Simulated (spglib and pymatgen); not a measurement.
Simulated powder pattern, Cu Kα1, λ = 1.54056 Å (kinematic, ideal powder, no thermal factors, no anomalous dispersion; the 14 strongest lines at most, above 1 %, up to 2θ = 90°):

```tsv
2θ (°)	I/Imax (%)
24.37	11
32.51	84
35.56	100
37.62	30
42.89	42
43.16	31
43.58	34
52.13	9.7
56.89	11
58.57	17
62.48	28
68.41	31
74.19	12
79.06	11
```

Question: Pick the candidate that matches the pattern.
A) Yb3Ga8Ir3, Immm (No. 71), a = 4.2395 Å, b = 9.7206 Å, c = 12.5964 Å, α = β = γ = 90.00°
B) YbSnIr, P-62m (No. 189), a = b = 7.2985 Å, c = 4.1886 Å, α = β = 90.00°, γ = 120.00°
C) YbSnHg, P6₃mc (No. 186), a = b = 4.8728 Å, c = 7.7066 Å, α = β = 90.00°, γ = 120.00°
D) YbZnSn, P6₃mc (No. 186), a = b = 4.6619 Å, c = 7.4560 Å, α = β = 90.00°, γ = 120.00°

Answer: B, YbSnIr, P-62m (No. 189), a = b = 7.2985 Å, c = 4.1886 Å, α = β = 90.00°, γ = 120.00°

Other candidates: YbSnHg, DFT-relaxed, Materials Project mp-1077226; YbZnSn, DFT-relaxed, Materials Project mp-11831; Yb3Ga8Ir3, DFT-relaxed, Materials Project mp-1105061.

Structure: Materials Project mp-1079709, relaxed with DFT. Analysis: spglib and pymatgen, 0.01 Å.
